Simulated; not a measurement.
Unnamed-code run on FePt (P4mm, 2 atoms in the cell): self-consistent single point

Level of theory: PBE (plane waves, PAW; the unnamed code).

Input as run:

Input for the unnamed code:
```yaml
crystal:
  lattice:
    - [2.73360000, 0.00000000, 0.00000000]
    - [0.00000000, 2.73360000, 0.00000000]
    - [0.00000000, 0.00000000, 3.72855000]
  atoms:
    - { symbol: Fe, position: [0.00000000, 0.00000000, 0.01341000], spin: 3.0 }
    - { symbol: Pt, position: [0.50000000, 0.50000000, 0.50000000] }
basis:
  ecutwfc: 420.0 eV
kpoints:
  mp_grid: { grid: [10, 10, 8] }
hamiltonian:
  xc: pbe
  pseudopotentials: { kind: paw }
magnetization:
  spin_polarized: true
scf:
  occupations: { method: gaussian, width: 0.1 eV }
output:
  forces: true
  eigenvalues: true
  stress: true
```

Log, with long lists cut:

```
WARN dft: RAYON_NUM_THREADS=1 ignored (pool sized by the plan → 1); use --threads N
Pseudopotentials: kind: paw
Pseudopotential: Fe, paw, valence charge 16
Pseudopotential: Pt, paw, valence charge 18
Crystal: 2 atoms, lattice volume = 27.862 Å³
Basis set: ecut = 420 eV, 553 PW (Γ), exchange–correlation on 40×40×50 points (8 copies of the dense FFT grid, shifted against one another)
Bands: 23, of which v1, the nominal top of the filled ones, is band 17 counted from 1 (16 counted from 0)
Symmetry: 8 space group operations
Space group: P4mm (ITA 99), of the structure as read, at distance tolerance 3.0e-5 Å
Magnetic group: BNS 99.163 (UNI 823), of the structure as read, at distance tolerance 3.0e-5 Å
k-points: 105 of 800 (time reversal used)
Initial density: superposition of atomic densities (chi_scale 0.1, normalization cell)
Starting moments: Σ|m| = 3 μB on 1 of 2 sites
Initial wavefunctions: pseudopotential atomic-orbital guess
Eigensolver: davidson
Functional: x = pbe(κ = 0.804, μ = 0.2195149727645171), c = pbe(β = 0.06672455060314922)
SCF iter   1: F=—  HF=-17004.089504 eV  |F-HF|=—  |Δ(HF+E_count)|=         —  Δρ=6.93e-2 (↑4.12e-2 ↓6.93e-2)  dr2=4.47e0  dr2_m=8.66e-2  M=3.019 μB ∫|m|=3.090 μB  β_m=0.30  ethr=3.10e-3  ⟨swp⟩=4.5  Hψ=17747  notcnv=0
Mixer restart at iter 1: flushing history
all-band conjugate gradients solve this SCF's bands
preconditioner: auto → none
SCF iter   2: F=—  HF=-17003.905007 eV  |F-HF|=—  |Δ(HF+E_count)|=   1.84e-1  Δρ=4.86e-2 (↑2.46e-2 ↓4.86e-2)  dr2=1.46e0  dr2_m=1.30e-1  M=3.217 μB ∫|m|=3.299 μB  β_m=0.52  ethr=3.10e-3  ⟨swp⟩=2.0  Hψ=7551  notcnv=0  defer=235
SCF iter   3: F=—  HF=-17003.926817 eV  |F-HF|=—  |Δ(HF+E_count)|=   2.18e-2  Δρ=1.32e-2 (↑1.32e-2 ↓1.01e-2)  dr2=2.87e-2  dr2_m=2.71e-2  M=3.352 μB ∫|m|=3.475 μB  β_m=0.64  ethr=3.10e-3  ⟨swp⟩=2.1  Hψ=7606  notcnv=0  defer=234
SCF iter   4: F=—  HF=-17003.968794 eV  |F-HF|=—  |Δ(HF+E_count)|=         —  Δρ=1.24e-2 (↑1.01e-2 ↓1.24e-2)  dr2=1.13e-1  dr2_m=2.12e-3  M=3.382 μB ∫|m|=3.527 μB  β_m=0.64  ethr=8.45e-5  ⟨swp⟩=2.0  Hψ=10820  notcnv=0  defer=274
Mixer restart at iter 4: flushing history
SCF iter   5: F=—  HF=-17004.021016 eV  |F-HF|=—  |Δ(HF+E_count)|=   5.22e-2  Δρ=2.19e-2 (↑2.07e-2 ↓2.19e-2)  dr2=4.70e-1  dr2_m=1.45e-3  M=3.323 μB ∫|m|=3.474 μB  β_m=0.41  ethr=8.45e-5  ⟨swp⟩=2.9  Hψ=9934  notcnv=0  defer=274  recentre
SCF iter   6: F=—  HF=-17003.953229 eV  |F-HF|=—  |Δ(HF+E_count)|=   6.78e-2  Δρ=2.31e-3 (↑1.64e-3 ↓2.31e-3)  dr2=1.00e-3  dr2_m=7.92e-4  M=3.368 μB ∫|m|=3.519 μB  β_m=0.56  ethr=8.45e-5  ⟨swp⟩=2.0  Hψ=10862  notcnv=0  defer=268
SCF iter   7: F=—  HF=-17003.954135 eV  |F-HF|=—  |Δ(HF+E_count)|=   9.06e-4  Δρ=8.57e-4 (↑3.51e-4 ↓8.57e-4)  dr2=8.34e-5  dr2_m=8.46e-5  M=3.366 μB ∫|m|=3.520 μB  β_m=0.58  ethr=2.96e-6  ⟨swp⟩=2.1  Hψ=6567  notcnv=0  defer=268
SCF iter   8: F=—  HF=-17003.954218 eV  |F-HF|=—  |Δ(HF+E_count)|=   8.34e-5  Δρ=1.25e-4 (↑9.92e-5 ↓1.25e-4)  dr2=3.94e-6  dr2_m=1.20e-6  M=3.367 μB ∫|m|=3.524 μB  β_m=0.60  ethr=2.45e-7  ⟨swp⟩=2.0  Hψ=8087  notcnv=0  defer=267
SCF iter   9: F=—  HF=-17003.954218 eV  |F-HF|=—  |Δ(HF+E_count)|=   4.26e-8  Δρ=4.75e-5 (↑4.11e-5 ↓4.75e-5)  dr2=4.11e-7  dr2_m=2.84e-7  M=3.366 μB ∫|m|=3.524 μB  β_m=0.75  ethr=1.16e-8  ⟨swp⟩=2.3  Hψ=7018  notcnv=0  defer=267
SCF iter  10: F=—  HF=-17003.954219 eV  |F-HF|=—  |Δ(HF+E_count)|=   4.14e-7  Δρ=1.62e-5 (↑1.62e-5 ↓1.54e-5)  dr2=3.97e-7  dr2_m=1.36e-8  M=3.366 μB ∫|m|=3.524 μB  β_m=0.59  ethr=1.21e-9  ⟨swp⟩=2.0  Hψ=7669  notcnv=0  defer=267
SCF iter  11: F=-17003.954219 eV  HF=-17003.954219 eV  |F-HF|=4.90e-8  |Δ(HF+E_count)|=   1.05e-7  Δρ=1.06e-5 (↑3.89e-6 ↓1.06e-5)  dr2=5.84e-8  dr2_m=7.42e-9  M=3.366 μB ∫|m|=3.524 μB  ethr=2.94e-10  ⟨swp⟩=5.5  Hψ=19024  notcnv=0
SCF 1 converged in 11 iterations: F = -17003.954219 eV  dr2 = 5.84e-8
SCF converged after 11 iterations
Magnetization: 3.3664 μB (18.6832 up, 15.3168 down)
Absolute magnetization: 3.5247 μB (∫|ρ↑−ρ↓|, with the PAW one-centre terms)
Spin contamination: 0.0817 ħ² per cell (⟨S²⟩ above its minimum at these occupations)
Per-site moments (μB) at R_I (Å): [(3.0046598105057263, 1.0935435513279532), (0.4142812496910507, 1.0935435513279532)]
Free energy (F): -17003.954219 eV
Harris-Foulkes:  -17003.954219 eV  (|F-HF|=4.90e-8)
Internal energy: -17003.948217 eV  (E = F + TS)
E sigma→0 (E₀):  -17003.951218 eV
Entropy (-TS):   -0.006002 eV (-3.001 meV/atom)
Fermi energy:    20.305917 eV
--- Per-component energies (eV) ---
  E_band       = -375.262077
  E_kinetic    = 983.825349
  E_local      = -3675.240904  (includes V_loc(G=0)·N_el)
  E_nonlocal   = 422.055035
  E_hartree    = 1468.992510
  E_xc         = -378.938967
  E_vxc        = -453.640130  (∫ρ·V_xc dr)
  E_paw        = -10822.173130  (= ΣΔE_a)
  E_vpaw       = -590.246768  (= ΣTr[D̂ρ^β])
  E_aug_tail   = 0.001072  (compensation charges beyond the density's cutoff)
  E_ewald      = -5002.469182
  E_smearing   = -0.006002  (= −TS)
  E_closure    = 0.000000  (closes the sum)
  Σ components = -17003.954219   (vs F -17003.954219, Δ=0.00e0)
--- Forces (eV/Å), atoms counted from 1 ---
  atom   1  Fe    -0.00000000    -0.00000000    -0.43857584
  atom   2  Pt     0.00000000     0.00000000     0.43854714
  max |Σ_I F_I| component: 2.87e-5 eV/Å
--- Stress (GPa, compression-positive) ---
        1.795057      -0.000000       0.000000
       -0.000000       1.795057      -0.000000
        0.000000      -0.000000       2.632041
  P = ⅓ Tr σ = 2.0741 GPa (20.741 kbar)
  The stress holds the Pulay correction. Without it, at fixed plane waves, as pw.x and ABINIT print it: P = 1.9907 GPa
--- Band table (eV; the first three rows and the last of 210) ---
  k-point 0 ↑: bands = ["-78.3134", "-68.5836", "-34.7842", "-34.5002", "-34.5002", "-32.5243", "-32.4329", "-32.4329", "10.7509", "13.9951", "14.1875", "16.8645", "16.8645", "17.3775", "18.1478", "18.3616", "19.7773", "19.8950", "19.8950", [...]
  k-point 1 ↑: bands = ["-78.3134", "-68.5836", "-34.7829", "-34.4999", "-34.4999", "-32.5274", "-32.4333", "-32.4333", "10.9446", "14.0787", "14.2442", "16.9415", "16.9415", "17.2907", "18.1796", "18.2691", "19.7145", "19.7145", "19.7388", [...]
  k-point 2 ↑: bands = ["-78.3133", "-68.5837", "-34.7796", "-34.4990", "-34.4990", "-32.5347", "-32.4342", "-32.4342", "11.4870", "14.2910", "14.3953", "17.0678", "17.1701", "17.1701", "18.0201", "18.2634", "19.2512", "19.2512", "19.6389", [...]
  k-point 104 ↓: bands = ["-78.0250", "-65.1131", "-32.3826", "-32.3826", "-32.1663", "-31.2817", "-31.2626", "-31.2626", "14.4873", "15.6969", "15.6969", "18.3634", "18.8860", "18.9855", "18.9855", "21.1576", "21.2474", "22.0782", "27.8401", [...]
```

The run converged in 11 iterations.

The starting cell has typed, rounded lattice constants, without a prior relaxation at this level. Its lattice was rescaled by up to half a per cent. One atom was moved a little off its site on purpose. Spin-orbit coupling is off. The magnetic order is the one reached from the typed start; others were not searched systematically. The unnamed code's pressure includes its estimate of the finite-basis (Pulay) stress.
